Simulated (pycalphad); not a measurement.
CALPHAD calculation (pycalphad, COST 507 light-alloy database (1999)), 1 atm. These are 1990s assessments: newer ones move some temperatures and phases. The system is extrapolated from its subsystems; higher-order compounds may be missing. Kinetics are ignored, which matters at the lower temperatures.

**Question.** How does the equilibrium phase assembly of Mg-2.459Li-19.76Al-6.395Cu (wt.%) change on cooling from 1050 K to 350 K?

**Answer.** 
```
T (K)                       phases above                       phases below
-----  ---------------------------------  ---------------------------------
779.5                             liquid                       hcp + liquid
732.9                       hcp + liquid           hcp + LAVES_C36 + liquid
694.3           hcp + LAVES_C36 + liquid  hcp + LAVES_C36 + liquid + QPHASE
689.3  hcp + LAVES_C36 + liquid + QPHASE              hcp + liquid + QPHASE
674.5              hcp + liquid + QPHASE       ALLI + hcp + liquid + QPHASE
664.4       ALLI + hcp + liquid + QPHASE                ALLI + hcp + QPHASE
592.9                ALLI + hcp + QPHASE          ALLI + hcp + QPHASE + TAU
370.1          ALLI + hcp + QPHASE + TAU                   ALLI + hcp + TAU
```
Changes were sought between steps of 20 K, so a narrower field can be missed.

Database names, with the compositions (at.%) that they take in these runs: LAVES_C36: Al 36 Mg 33 Cu 30; QPHASE: Al 44 Mg 37 Cu 19; ALLI: Al 49-51 Li 49 Mg 0-2; TAU: Al 47 Mg 40 Cu 10-13.
